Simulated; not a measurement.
**Ba3PN (model cell, started as antiperovskite): from the cell to its phonons**

Task: relax Ba3PN (model cell, started as antiperovskite), then find its harmonic phonons.

Program: an electronic-structure code. Level of theory: DFT PBEsol, scalar-relativistic, plane waves, PAW; PAW set soft_1. Results are calculated unless marked as measured.

The structure was built from a prototype and need not be the compound's stable phase.

## Step 1: The structure

Symmetry: Pm-3m, No. 221, cubic system. Conventional cell: a = 5.732 Å, b = 5.732 Å, c = 5.732 Å, α = 90.00°, β = 90.00°, γ = 90.00°. P has 12 Ba at 4.05 Å nearest. N has 6 Ba at 2.87 Å nearest. Nearest to Ba lie 2 N at 2.87 Å and 8 Ba at 4.05 Å and 4 P at 4.05 Å. Farther neighbours and most contacts between anions are not listed.

## Step 2: Relaxation, k-mesh 6×6×6, smearing width 0.01 eV

The cell and atoms are relaxed, since residual forces and stress would shift the frequencies.

input.yaml

```yaml
crystal:
  lattice:
    - [5.7324, 0.0, 0.0]
    - [0.0, 5.7324, 0.0]
    - [0.0, 0.0, 5.7324]
  atoms:
    - { symbol: P, position: [0.0, 0.0, 0.0] }
    - { symbol: "N", position: [0.5, 0.5, 0.5] }
    - { symbol: Ba, position: [0.5, 0.5, 0.0] }
    - { symbol: Ba, position: [0.5, 0.0, 0.5] }
    - { symbol: Ba, position: [0.0, 0.5, 0.5] }
kpoints:
  mp_grid: { grid: [6, 6, 6] }
hamiltonian:
  xc: pbesol
  pseudopotentials: { kind: paw, paw: { folder: soft_1 }, xc_functional: pbe }
scf:
  occupations: { method: gaussian, width: 0.01 }
output:
  forces: true
  stress: true
  eigenvalues: true
relax:
  adjacent_minimum: "off"
  f_tol: 0.005
  max_steps: 80
  cell: { stress_tol: 0.05 }
```

Run with:

```bash
$ dft run input.yaml --threads 4 --pin off --max-ram 16384MiB --backend cpu --events-out ev --progress --plain --runs-dir out
```

Numbers of over 12 decimals in the logs are rounded to 6 here.

The log of the run:

```text
Engine: dft, aarch64-unknown-linux-gnu
Pseudopotentials: kind: paw
Pseudopotential: P, paw, valence charge 5, recommended cutoff 420 eV (normal), soft_1/P.paw
Pseudopotential: N, paw, valence charge 5, recommended cutoff 420 eV (normal), soft_1/N.paw
Pseudopotential: Ba, paw, valence charge 10, recommended cutoff 420 eV (normal), soft_1/Ba.paw
Functional definition: PBEsol
  exchange = pbesol_x
  correlation = pbesol_c
Crystal: 5 atoms, lattice volume = 188.369 Å³
Basis set: ecut = 420 eV, 3743 PW (Γ), exchange–correlation on 80×80×80 points (8 copies of the dense FFT grid, shifted against one another)
Bands: 25, of which v1, the nominal top of the filled ones, is band 20 counted from 1 (19 counted from 0)
Symmetry: 48 space group operations
Space group: Pm-3m (ITA 221), of the structure as read, at distance tolerance 5.7e-5 Å
k-points: 20 of 216
Non-local potential: P, projectors of the file, l = 0: 2, l = 1: 2, l = 2: 1
Non-local potential: N, projectors of the file, l = 0: 2, l = 1: 2, l = 2: 1
Non-local potential: Ba, projectors of the file, l = 0: 3, l = 1: 2, l = 2: 2, l = 3: 2
PAW form: soft (Blöchl's): semilocal exchange-correlation on the pseudo side does not see the compensation charge
PAW frozen core: P, regenerated for the run's functional, and the local potential with it (the file was generated under x = pbe(κ = 0.804, μ = 0.219515), c = pbe(β = 0.066725))
PAW frozen core: N, regenerated for the run's functional, and the local potential with it (the file was generated under x = pbe(κ = 0.804, μ = 0.219515), c = pbe(β = 0.066725))
PAW frozen core: Ba, regenerated for the run's functional, and the local potential with it (the file was generated under x = pbe(κ = 0.804, μ = 0.219515), c = pbe(β = 0.066725))
PAW one-centre angular grid: P, 110 points (default); XC on 64 Gauss nodes
PAW one-centre angular grid: N, 110 points (default); XC on 64 Gauss nodes
PAW one-centre angular grid: Ba, 194 points (default); XC on 64 Gauss nodes
Initial density: superposition of atomic densities (chi_scale 0.1, normalization cell, long waves kept (reshape's long-wave potential 0.00 eV rms))
Initial wavefunctions: pseudopotential atomic-orbital guess
Functional: x = pbesol(κ = 0.804, μ = 0.123457), c = pbesol(β = 0.046)
SCF iter   1: F=—  HF=-18709.697286 eV  |F-HF|=—  |Δ(HF+E_count)|=         —  Δρ=2.72e-2  dr2=1.65e0  ethr=3.10e-3  ⟨swp⟩=9.7  Hψ=2862  notcnv=0
preconditioner: auto → Resta (q_TF=auto, 2.107 Å⁻¹)  ε∞=3.3  [insulator: Δε(μ)=0.149 eV  Ē_g=10.396 eV  σ=0.010 eV  W_gap=1.00  n_scr=26 (ndim 8)  ℏωp=15.8 eV  f_vac=0.000  D(μ)=0.00/eV (n_scr^D=0)  ε∞_Penn≈3.3]
SCF iter   2: F=—  HF=-18709.435594 eV  |F-HF|=—  |Δ(HF+E_count)|=   2.62e-1  Δρ=1.12e-2  dr2=6.55e-1  ethr=3.10e-3  ⟨swp⟩=2.1  Hψ=893  notcnv=0  defer=14
SCF iter   3: F=—  HF=-18709.375351 eV  |F-HF|=—  |Δ(HF+E_count)|=   6.02e-2  Δρ=1.22e-2  dr2=2.81e-1  ethr=1.64e-3  ⟨swp⟩=2.2  Hψ=710  notcnv=0  defer=18
SCF iter   4: F=—  HF=-18709.340700 eV  |F-HF|=—  |Δ(HF+E_count)|=   3.47e-2  Δρ=2.12e-3  dr2=1.53e-2  ethr=7.03e-4  ⟨swp⟩=2.4  Hψ=910  notcnv=0  defer=16
SCF iter   5: F=—  HF=-18709.343374 eV  |F-HF|=—  |Δ(HF+E_count)|=   2.67e-3  Δρ=6.84e-4  dr2=1.16e-3  ethr=3.84e-5  ⟨swp⟩=3.9  Hψ=925  notcnv=0  defer=17
SCF iter   6: F=—  HF=-18709.343847 eV  |F-HF|=—  |Δ(HF+E_count)|=   4.73e-4  Δρ=9.28e-5  dr2=2.32e-5  ethr=2.91e-6  ⟨swp⟩=3.0  Hψ=856  notcnv=0  defer=17
SCF iter   7: F=—  HF=-18709.343845 eV  |F-HF|=—  |Δ(HF+E_count)|=   2.01e-6  Δρ=2.30e-5  dr2=1.80e-6  ethr=5.81e-8  ⟨swp⟩=2.6  Hψ=934  notcnv=0  defer=17
SCF iter   8: F=-18709.343846 eV  HF=-18709.343846 eV  |F-HF|=1.32e-8  |Δ(HF+E_count)|=   3.63e-7  Δρ=5.10e-6  dr2=7.93e-8  ethr=2.50e-10  ⟨swp⟩=10.0  Hψ=2719  notcnv=0
SCF 1 converged in 8 iterations: F = -18709.343846 eV  dr2 = 7.93e-8
  greatest PAW one-centre occupation: 0.956 electrons in one spin orbital (limit 2), on the Ba atom at site 4 (counted from 0), in its partial waves of l = 0
relax step   1: F+E_penalty+E_count = -18709.34384566 eV  Δ(F+E_penalty+E_count) = +0.000e0 eV  max|allowed force component| = 2.242e-29 eV/Å  Δτ_max = 0.0000 Å  P = -6.200 GPa  Ω = 188.369 Å³  (8 SCF iters, dr2 threshold 1.00e-7 eV, accepted)
Crystal: 5 atoms, lattice volume = 162.141 Å³
Basis set: ecut = 420 eV, 3191 PW (Γ), exchange–correlation on 80×80×80 points (8 copies of the dense FFT grid, shifted against one another)
Initial density: handed on by an earlier stage of this run
Initial wavefunctions: those handed on with the density
iter 1 solved again at ethr=9.10e-4 eV; its pass at ethr=3.10e-3 eV (dr2=3.64e-1 eV) is discarded
SCF iter   1: F=—  HF=-18710.202667 eV  |F-HF|=—  |Δ(HF+E_count)|=         —  Δρ=1.04e-2  dr2=3.66e-1  ethr=9.10e-4  ⟨swp⟩=1.0  Hψ=3476  notcnv=0
preconditioner: auto → Resta (q_TF=auto, 2.161 Å⁻¹)  ε∞=3.7  [insulator: Δε(μ)=0.499 eV  Ē_g=10.406 eV  σ=0.010 eV  W_gap=1.00  n_scr=26 (ndim 8)  ℏωp=17.0 eV  f_vac=0.000  D(μ)=0.00/eV (n_scr^D=0)  ε∞_Penn≈3.7]
SCF iter   2: F=—  HF=-18710.163430 eV  |F-HF|=—  |Δ(HF+E_count)|=   3.92e-2  Δρ=9.40e-3  dr2=1.67e-1  ethr=9.10e-4  ⟨swp⟩=2.5  Hψ=770  notcnv=0  defer=1
SCF iter   3: F=—  HF=-18710.140609 eV  |F-HF|=—  |Δ(HF+E_count)|=   2.28e-2  Δρ=1.57e-3  dr2=1.10e-2  ethr=4.17e-4  ⟨swp⟩=2.0  Hψ=848  notcnv=0  defer=10
SCF iter   4: F=—  HF=-18710.138886 eV  |F-HF|=—  |Δ(HF+E_count)|=   1.72e-3  Δρ=7.39e-4  dr2=1.17e-3  ethr=2.76e-5  ⟨swp⟩=2.5  Hψ=700  notcnv=0  defer=17
SCF iter   5: F=—  HF=-18710.138872 eV  |F-HF|=—  |Δ(HF+E_count)|=   1.43e-5  Δρ=1.54e-4  dr2=6.23e-5  ethr=2.93e-6  ⟨swp⟩=2.4  Hψ=904  notcnv=0  defer=18
SCF iter   6: F=—  HF=-18710.138911 eV  |F-HF|=—  |Δ(HF+E_count)|=   3.94e-5  Δρ=4.42e-5  dr2=8.39e-6  ethr=1.56e-7  ⟨swp⟩=2.5  Hψ=833  notcnv=0  defer=18
SCF iter   7: F=—  HF=-18710.138910 eV  |F-HF|=—  |Δ(HF+E_count)|=   1.19e-6  Δρ=1.54e-5  dr2=9.05e-7  ethr=2.10e-8  ⟨swp⟩=2.1  Hψ=626  notcnv=0  defer=18
SCF iter   8: F=-18710.138910 eV  HF=-18710.138910 eV  |F-HF|=1.40e-9  |Δ(HF+E_count)|=   1.09e-7  Δρ=1.75e-6  dr2=7.77e-9  ethr=1.25e-9  ⟨swp⟩=9.8  Hψ=2094  notcnv=0
SCF 2 converged in 8 iterations: F = -18710.138910 eV  dr2 = 7.77e-9
  greatest PAW one-centre occupation: 0.955 electrons in one spin orbital (limit 2), on the Ba atom at site 3 (counted from 0), in its partial waves of l = 0
relax step   2: F+E_penalty+E_count = -18710.13890972 eV  Δ(F+E_penalty+E_count) = -7.951e-1 eV  max|allowed force component| = 3.234e-30 eV/Å  Δτ_max = 0.0000 Å  P = -2.899 GPa  Ω = 162.141 Å³  energy of the carried Pulay correction = +8.386e-3 eV  (8 SCF iters, dr2 threshold 5.00e-7 eV, accepted)
[...]
preconditioner: auto → Resta (q_TF=auto, 2.202 Å⁻¹)  ε∞=4.0  [insulator: Δε(μ)=0.162 eV  Ē_g=10.462 eV  σ=0.010 eV  W_gap=1.00  n_scr=26 (ndim 8)  ℏωp=18.0 eV  f_vac=0.000  D(μ)=0.00/eV (n_scr^D=0)  ε∞_Penn≈4.0]
SCF iter   2: F=—  HF=-18710.256796 eV  |F-HF|=—  |Δ(HF+E_count)|=   2.71e-2  Δρ=8.98e-3  dr2=1.38e-1  ethr=7.28e-4  ⟨swp⟩=2.5  Hψ=773  notcnv=0  defer=1
SCF iter   3: F=—  HF=-18710.236101 eV  |F-HF|=—  |Δ(HF+E_count)|=   2.07e-2  Δρ=1.22e-3  dr2=3.97e-3  ethr=3.45e-4  ⟨swp⟩=2.0  Hψ=862  notcnv=0  defer=8
SCF iter   4: F=—  HF=-18710.235464 eV  |F-HF|=—  |Δ(HF+E_count)|=   6.37e-4  Δρ=3.85e-4  dr2=2.78e-4  ethr=9.94e-6  ⟨swp⟩=3.1  Hψ=760  notcnv=0  defer=17
SCF iter   5: F=—  HF=-18710.235465 eV  |F-HF|=—  |Δ(HF+E_count)|=   5.77e-7  Δρ=8.12e-5  dr2=1.31e-5  ethr=6.95e-7  ⟨swp⟩=2.4  Hψ=830  notcnv=0  defer=17
SCF iter   6: F=-18710.235465 eV  HF=-18710.235465 eV  |F-HF|=2.36e-8  |Δ(HF+E_count)|=   7.90e-7  Δρ=1.30e-5  dr2=4.13e-7  ethr=1.25e-9  ⟨swp⟩=7.5  Hψ=2757  notcnv=0
SCF 3 converged in 6 iterations: F = -18710.235465 eV  dr2 = 4.13e-7
  greatest PAW one-centre occupation: 0.955 electrons in one spin orbital (limit 2), on the Ba atom at site 4 (counted from 0), in its partial waves of l = 0
relax step   3: F+E_penalty+E_count = -18710.23546545 eV  Δ(F+E_penalty+E_count) = -9.656e-2 eV  max|allowed force component| = 8.336e-30 eV/Å  Δτ_max = 0.0000 Å  P = +1.749 GPa  Ω = 144.539 Å³  energy of the carried Pulay correction = +1.476e-2 eV  (6 SCF iters, dr2 threshold 5.00e-7 eV, accepted)
[...]
relax step   4: F+E_penalty+E_count = -18710.26106400 eV  Δ(F+E_penalty+E_count) = -2.560e-2 eV  max|allowed force component| = 1.841e-30 eV/Å  Δτ_max = 0.0000 Å  P = -0.226 GPa  Ω = 150.695 Å³  energy of the carried Pulay correction = +1.245e-2 eV  (6 SCF iters, dr2 threshold 5.00e-7 eV, accepted)
[...]
relax step   5: F+E_penalty+E_count = -18710.26189321 eV  Δ(F+E_penalty+E_count) = -8.292e-4 eV  max|allowed force component| = 2.832e-29 eV/Å  Δτ_max = 0.0000 Å  P = -0.003 GPa  Ω = 149.932 Å³  energy of the carried Pulay correction = +1.274e-2 eV  (5 SCF iters, dr2 threshold 1.28e-7 eV, accepted)
[...]
relax step   6: F+E_penalty+E_count = -18710.25509924 eV  Δ(F+E_penalty+E_count) = +6.794e-3 eV  max|allowed force component| = 2.125e-29 eV/Å  Δτ_max = 0.0000 Å  P = -0.051 GPa  Ω = 149.932 Å³  stress off target by 5.08e-2 GPa  SCF on the basis re-selected at this cell (its energy is not comparable with the rows above)  (7 SCF iters)
[...]
relax step   7: F+E_penalty+E_count = -18710.25519031 eV  Δ(F+E_penalty+E_count) = -9.107e-5 eV  max|allowed force component| = 2.524e-30 eV/Å  Δτ_max = 0.0000 Å  P = -0.001 GPa  Ω = 149.764 Å³  energy of the carried Pulay correction = +6.399e-5 eV  (5 SCF iters, dr2 threshold 6.45e-9 eV, accepted)
iter 1 solved again at ethr=4.18e-6 eV; its pass at ethr=3.10e-3 eV (dr2=1.67e-3 eV) is discarded
SCF iter   1: F=—  HF=-18710.255106 eV  |F-HF|=—  |Δ(HF+E_count)|=         —  Δρ=4.12e-6  dr2=1.84e-8  ethr=4.18e-6  ⟨swp⟩=3.0  Hψ=4119  notcnv=0
eigensolver tolerance schedule: the retry pair's looser diagonalisation over-reported the residual by 90957.84 of it (diagonalisation noise at an unbounded share of the residual, at the tolerance the schedule requests for it); recorded, not acted on — ethr = c·dr2/N_el stays at c = 1.0e-1
preconditioner: auto → Resta (q_TF=auto, 2.189 Å⁻¹)  ε∞=3.9  [insulator: Δε(μ)=0.099 eV  Ē_g=10.407 eV  σ=0.010 eV  W_gap=0.67  n_scr=26 (ndim 8)  ℏωp=17.7 eV  f_vac=0.000  D(μ)=1.43/eV (n_scr^D=6)  ε∞_Penn≈3.9]
SCF iter   2: F=—  HF=-18710.255092 eV  |F-HF|=—  |Δ(HF+E_count)|=   1.39e-5  Δρ=2.33e-6  dr2=7.94e-9  ethr=4.59e-11  ⟨swp⟩=4.0  Hψ=1403  notcnv=0
SCF iter   3: F=—  HF=-18710.255092 eV  |F-HF|=—  |Δ(HF+E_count)|=  9.53e-10  Δρ=1.56e-6  dr2=2.47e-9  ethr=1.99e-11  ⟨swp⟩=2.0  Hψ=565  notcnv=0
SCF iter   4: F=—  HF=-18710.255092 eV  |F-HF|=—  |Δ(HF+E_count)|=  4.62e-10  Δρ=7.16e-7  dr2=9.48e-10  ethr=6.17e-12  ⟨swp⟩=2.2  Hψ=879  notcnv=0
SCF iter   5: F=—  HF=-18710.255092 eV  |F-HF|=—  |Δ(HF+E_count)|=    0.00e0  Δρ=4.26e-7  dr2=3.66e-10  ethr=2.37e-12  ⟨swp⟩=2.6  Hψ=879  notcnv=0
SCF iter   6: F=—  HF=-18710.255092 eV  |F-HF|=—  |Δ(HF+E_count)|=  5.09e-11  Δρ=2.17e-7  dr2=8.79e-11  ethr=1.00e-12  ⟨swp⟩=2.0  Hψ=587  notcnv=0
SCF iter   7: F=-18710.255092 eV  HF=-18710.255092 eV  |F-HF|=0.00e0  |Δ(HF+E_count)|=  3.27e-11  Δρ=8.61e-8  dr2=1.17e-11  ethr=1.00e-12  ⟨swp⟩=4.8  Hψ=1982  notcnv=0
SCF 8 converged in 7 iterations: F = -18710.255092 eV  dr2 = 1.17e-11
relax step   8: F+E_penalty+E_count = -18710.25509244 eV  Δ(F+E_penalty+E_count) = +9.787e-5 eV  max|allowed force component| = 4.194e-30 eV/Å  Δτ_max = 0.0000 Å  P = -0.001 GPa  Ω = 149.764 Å³  stress off target by 1.37e-3 GPa  SCF on the basis re-selected at this cell (its energy is not comparable with the rows above)  (7 SCF iters)
basis re-selected at this cell: Δ(F+E_penalty+E_count) = +9.787e-5 eV, ΔP = -0.000 GPa vs the last step (what re-selecting the basis moved, of the pressure what is left beyond the Pulay correction that the steps carried, after the strain that the cell walked since its last selection, with what the two solves' SCF thresholds leave and, on support functions, any second-order correction that the steps lacked; it is no m [...]
SCF converged after 7 iterations
Free energy (F): -18710.255092 eV
Harris-Foulkes:  -18710.255092 eV  (|F-HF|=0.00e0)
Internal energy: -18710.255021 eV  (E = F + TS)
E sigma→0 (E₀):  -18710.255057 eV
Entropy (-TS):   -0.000071 eV (-0.014 meV/atom)
Fermi energy:    8.765350 eV
--- Per-component energies (eV) ---
  E_band       = -108.262079
  E_kinetic    = 673.318171
  E_local      = -1279.559003  (includes V_loc(G=0)·N_el)
  E_nonlocal   = 352.482387
  E_hartree    = 411.267920
  E_xc         = -720.489045
  E_vxc        = -520.494257  (∫ρ·V_xc dr)
  E_paw        = -15997.284016  (= ΣΔE_a)
  E_vpaw       = -156.546048  (= ΣTr[D̂ρ^β])
  E_aug_tail   = 0.000790  (compensation charges beyond the density's cutoff)
  E_ewald      = -2150.520733
  E_core_change = 0.528508  (= ΣΔE_core)
  E_smearing   = -0.000071  (= −TS)
  E_closure    = -0.000000  (closes the sum)
  Σ components = -18710.255092   (vs F -18710.255092, Δ=0.00e0)
--- Forces (eV/Å), atoms counted from 1 ---
  atom   1  P      0.00000000     0.00000000     0.00000000
  atom   2  N     -0.00000000     0.00000000    -0.00000000
  atom   3  Ba     0.00000000    -0.00000000     0.00000000
  atom   4  Ba     0.00000000    -0.00000000    -0.00000000
  atom   5  Ba     0.00000000     0.00000000    -0.00000000
  max |Σ_I F_I| component: 5.00e-30 eV/Å
--- Stress (GPa, compression-positive) ---
       -0.001369       0.000000       0.000000
        0.000000      -0.001369       0.000000
        0.000000       0.000000      -0.001369
  P = ⅓ Tr σ = -0.0014 GPa (-0.014 kbar)
--- Band table (eV; the first three rows and the last of 20) ---
  k-point 0: bands = [... 16 lower, 7.9593, 8.6694, 8.6694, 8.7684, 8.7684, 8.7684, 9.1072, 9.1072, ... 1 higher]
  k-point 1: bands = [... 16 lower, 7.7460, 8.1924, 8.6525, 8.6525, 8.9394, 9.0996, 9.1992, 9.6533, ... 1 higher]
  k-point 2: bands = [... 16 lower, 7.4754, 7.4754, 8.5449, 8.5449, 9.4331, 9.6466, 9.8481, 10.7290, ... 1 higher]
  k-point 19: bands = [... 16 lower, 6.0813, 7.6916, 7.6916, 7.6916, 10.4085, 10.4085, 10.4085, 10.4354, ... 1 higher]
--- Relaxed structure (6 steps of the walk, 6 accepted, 2 SCFs on fresh bases) ---
  F+E_penalty+E_count = -18710.25509244 eV   max|allowed force component| = 4.194e-30 eV/Å   (the final SCF, on the basis selected at the relaxed cell)
  cell:  # Å, volume = 149.7643 Å³
    - [5.310509, 0, 0]
    - [0, 5.310509, 0]
    - [0, 0, 5.310509]
  atoms:
    - { symbol: P, position: [0, 0, 0] }
    - { symbol: N, position: [0.5, 0.5, 0.5] }
    - { symbol: Ba, position: [0.5, 0.5, 0] }
    - { symbol: Ba, position: [0.5, 0, 0.5] }
    - { symbol: Ba, position: [0, 0.5, 0.5] }
```

Elapsed: 12 s, on 4 threads of Arm Neoverse V2, shared host; peak memory 0.52 GiB.

Relaxation path:

| step | energy less that of the first step (eV) | largest force component (eV/Å) | pressure (GPa) | volume (Å³) |
| --- | --- | --- | --- | --- |
| 1 | 0.0000 | 0.0000 | -6.20 | 188.37 |
| 2 | -0.7951 | 0.0000 | -2.90 | 162.14 |
| 3 | -0.8916 | 0.0000 | 1.75 | 144.54 |
| 4 | -0.9172 | 0.0000 | -0.23 | 150.69 |
| 5 | -0.9180 | 0.0000 | 0.00 | 149.93 |
| 6* | -0.9113 | 0.0000 | -0.05 | 149.93 |
| 7 | -0.9113 | 0.0000 | 0.00 | 149.76 |
| 8* | -0.9112 | 0.0000 | 0.00 | 149.76 |

Relaxation steps marked * repeat the geometry before them on a plane-wave basis chosen anew for their cell, so energy and pressure can jump there.

Forces are held to the 48 operations that the run works with; a distortion that breaks them can't arise in this run.

| conventional cell, symmetrised | before | after | change |
| --- | --- | --- | --- |
| a (Å) | 5.732 | 5.311 | -7.4 % |
| b (Å) | 5.732 | 5.311 | -7.4 % |
| c (Å) | 5.732 | 5.311 | -7.4 % |
| volume (Å³/atom) | 37.67 | 29.95 | -20.5 % |

Final coordinates:

```xyz
5
Lattice="5.3105 0.0000 0.0000 0.0000 5.3105 0.0000 0.0000 0.0000 5.3105" Properties=species:S:1:pos:R:3 pbc="T T T"
P     0.0000    0.0000    0.0000
N     2.6553    2.6553    2.6553
Ba    2.6553    2.6553    0.0000
Ba    2.6553    0.0000    2.6553
Ba    0.0000    2.6553    2.6553
```

This step gave:

| Property | Result |
| --- | --- |
| pressure | -0.001369 GPa |
| volume per atom | 29.95 Å³ |
| gap on the k-mesh | 0 eV |

In this step the volume went from 37.67 to 29.95 Å³/atom.

## Step 3: Relaxation, k-mesh 8×8×8, smearing width 0.1 eV

The relaxation is repeated from its end, on the mesh and smearing that suit the cell and gap now reached.

input.yaml, the sections that differ from step 2:

```yaml
crystal:
  lattice:
    - [5.3105085465, 0.0, 0.0]
    - [0.0, 5.3105085465, 0.0]
    - [0.0, 0.0, 5.3105085465]
  atoms:
    - { symbol: P, position: [0.0, 0.0, 0.0] }
    - { symbol: "N", position: [0.5, 0.5, 0.5] }
    - { symbol: Ba, position: [0.5, 0.5, 0.0] }
    - { symbol: Ba, position: [0.5, 0.0, 0.5] }
    - { symbol: Ba, position: [0.0, 0.5, 0.5] }
kpoints:
  mp_grid: { grid: [8, 8, 8] }
scf:
  occupations: { method: gaussian, width: 0.1 }
output:
  forces: true
  stress: true
  eigenvalues: true
  write_density: true
  write_potential: true
  elf: true
  volumetric_format: npy
# hamiltonian, relax: as in step 2
```

The log of the run:

```text
[...]
Crystal: 5 atoms, lattice volume = 149.764 Å³
Basis set: ecut = 420 eV, 2945 PW (Γ), exchange–correlation on 72×72×72 points (8 copies of the dense FFT grid, shifted against one another)
Bands: 25, of which v1, the nominal top of the filled ones, is band 20 counted from 1 (19 counted from 0)
Symmetry: 48 space group operations
[...]
k-points: 35 of 512
[...]
--- Relaxed structure (1 steps of the walk, 1 accepted, 1 SCFs on fresh bases) ---
[...]
cell:  # Å, volume = 149.7643 Å³
    - [5.3105085465, 0.0, 0.0]
    - [0.0, 5.3105085465, 0.0]
    - [0.0, 0.0, 5.3105085465]
  atoms:
    - { symbol: P, position: [0.0, 0.0, 0.0] }
    - { symbol: N, position: [0.5, 0.5, 0.5] }
    - { symbol: Ba, position: [0.5, 0.5, 0.0] }
    - { symbol: Ba, position: [0.5, 0.0, 0.5] }
    - { symbol: Ba, position: [0.0, 0.5, 0.5] }
[key lines of the parts left out:]
SCF converged after 6 iterations
Free energy (F): -18710.256176 eV
Fermi energy:    8.773301 eV
P = ⅓ Tr σ = 0.0078 GPa (0.078 kbar)
```

It took 5.8 s on 4 threads; peak memory 0.52 GiB.

Little changed from the start: no atom moved by 0.005 Å and no cell edge by 0.1 %.

Numbers from this step:

```
pressure : 0.007757 GPa
```

In this step the volume went from 29.95 to 29.95 Å³/atom.

(Part 1 of 3 ends here.)

[Logs are printed without paths, hosts, clocks, repeated set-up lines and the standing remarks that a program may print on its own settings, such as how far it seeks lower states.]

[Hosts, paths, dates, database ids (printed as entryN), source tags and the programs' standing remarks are cut or masked in the printed files.]
